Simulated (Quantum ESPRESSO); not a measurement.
# InAs: field gradients at the nuclei

```
CELL_PARAMETERS angstrom
      4.31140     0.00000     0.00000
     -2.15570     3.73378     0.00000
      0.00000     0.00000     7.08879
ATOMIC_POSITIONS crystal
  In 0.66667 0.33333 0.50059
  In 0.33333 0.66667 0.00059
  As 0.66667 0.33333 0.87491
  As 0.33333 0.66667 0.37491
```
The cell comes from the Materials Project (a computed structure). It is InAs in P6₃mc; whether this form has been observed was not checked. Stability against distortions was not tested.

Convention: |Vzz| is the largest principal value, η_Q = (Vxx − Vyy)/Vzz, |C_Q| = |eQVzz/h|. Cores are frozen. Against all-electron runs on small test molecules, this scheme's |Vzz| missed by −17 % on In, −8 % on As. Spin–orbit coupling is left out, a limit on In. The structure is static (0 K, no zero-point motion).

Quadrupole moments taken as inputs (sizes, barn, from the tables of PySCF and pymatgen): ¹¹⁵In 0.77, ⁷⁵As 0.314.

**Question.** What do the calculations give at each independent site (field gradients by PBE PAW (JTH datasets; density from pw.x of a modified build of Quantum ESPRESSO, gradients reconstructed from it by a script), 20 Ha, k-mesh 11×11×6 through Γ)?

**Answer.** 
```tsv
site	site symmetry	Vzz (a.u.)	η_Q	∣C_Q∣ (MHz)
In (atoms 1, 2)	3m	0.041	0.00	7.39 (¹¹⁵In)
As (atoms 3, 4)	3m	0.065	0.00	4.81 (⁷⁵As)
```
